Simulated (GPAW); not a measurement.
**Identify the compound from its spectrum**

Method: GPAW, LDA, RPA, without spin-orbit coupling, line width 0.1 eV (Lorentzian); metals get a typed carrier damping. The response is along the first axis of the cell.

E (eV), Im ε and a bar:
```
     0.00       0.00 
     0.50       0.01 
     1.00       0.02 
     1.50       0.03 
     2.00       0.05 
     2.50       0.08 
     3.00       0.14 #
     3.50       0.44 ##
     4.00       1.75 #######
     4.50       3.95 #################
     5.00       6.29 ##########################
     5.50       7.07 ##############################
     6.00       7.15 ##############################
     6.50       5.87 #########################
     7.00       5.91 #########################
     7.50       4.76 ####################
     8.00       5.36 ######################
     8.50       3.71 ################
     9.00       2.58 ###########
     9.50       2.26 #########
    10.00       2.13 #########
    10.50       1.90 ########
    11.00       1.63 #######
    11.50       1.46 ######
    12.00       1.28 #####
    12.50       0.96 ####
    13.00       0.91 ####
    13.50       0.71 ###
    14.00       0.59 ##
    14.50       0.53 ##
    15.00       0.53 ##
    15.50       0.57 ##
    16.00       0.52 ##
```

Problem. All candidates were run at this level. Which one is shown?
A. MgI2 (P-3m1)
B. PbI2 (P-3m1)
C. NaI (Fm-3m)
D. MgTe (F-43m)

Solution. A. MgI2 (P-3m1): ε∞ = 4.38 along the first axis, strongest peak along the first axis at 5.97 eV. The others: PbI2 (P-3m1), ε∞ = 6.62 along the first axis, strongest peak along the first axis at 3.86 eV; NaI (Fm-3m), ε∞ = 3.19 along the first axis, strongest peak along the first axis at 5.71 eV; MgTe (F-43m), ε∞ = 5.17 along the first axis, strongest peak along the first axis at 4.53 eV.

Wall times in the study that this comes from, which may hold more runs than are used here (GPAW, LDA), on shared hosts:

| run | formula | atoms | k-mesh | cutoff | local-field cutoff | hardware | runs | wall time |
| --- | --- | --- | --- | --- | --- | --- | --- | --- |
| SCF | MgI2 | 3 | 6×6×4 | 400 eV | – | 1 thread of Arm Neoverse V2 | 1 | 7.6 s |
| states at fixed density | MgI2 | 3 | 12×12×6 | 400 eV | – | 1 thread of Arm Neoverse V2 | 2 | 3.9 min each |
| dielectric function | MgI2 | 3 | 12×12×6 | 400 eV | 30 eV | 1 thread of Arm Neoverse V2 | 1 | 22 s |
| SCF | PbI2 | 3 | 6×6×4 | 500 eV | – | 1 thread of Arm Neoverse V2 | 1 | 14 s |
| states at fixed density | PbI2 | 3 | 6×6×6 to 12×12×6 | 500 eV | – | 1 thread of Arm Neoverse V2 | 2 | 4.3 to 12 min each |
| dielectric function | PbI2 | 3 | 12×12×6 | 500 eV | 80 eV | 1 thread of Arm Neoverse V2 | 1 | 79 s |
| SCF | NaI | 2 | 6×6×6 | 450 eV | – | 1 thread of Arm Neoverse V1 | 1 | 5.5 s |
| states at fixed density | NaI | 2 | 8×8×8 to 16×16×16 | 450 eV | – | 1 thread of Arm Neoverse V1 | 2 | 53 s to 4.4 min each |
| dielectric function | NaI | 2 | 8×8×8 | 450 eV | 50 eV | 1 thread of Arm Neoverse V1 | 1 | 8.1 s |
| SCF | MgTe | 2 | 6×6×6 | 450 eV | – | 1 thread of Arm Neoverse V2 | 1 | 4.6 s |
| states at fixed density | MgTe | 2 | 16×16×16 | 450 eV | – | 1 thread of Arm Neoverse V2 | 1 | 3.6 min |
| dielectric function | MgTe | 2 | 16×16×16 | 450 eV | 50 eV | 1 thread of Arm Neoverse V2 | 1 | 22 s |
| states and momentum matrix elements | MgTe | 2 | 8×8×8 | 450 eV | – | 1 thread of Arm Neoverse V2 | 1 | 1.8 min |

Each time is that of one step. Some steps read the files of earlier runs, which need not all be listed here.

[Logs are printed without paths, hosts, clocks, repeated set-up lines and the standing remarks that a program may print on its own settings, such as how far it seeks lower states.]
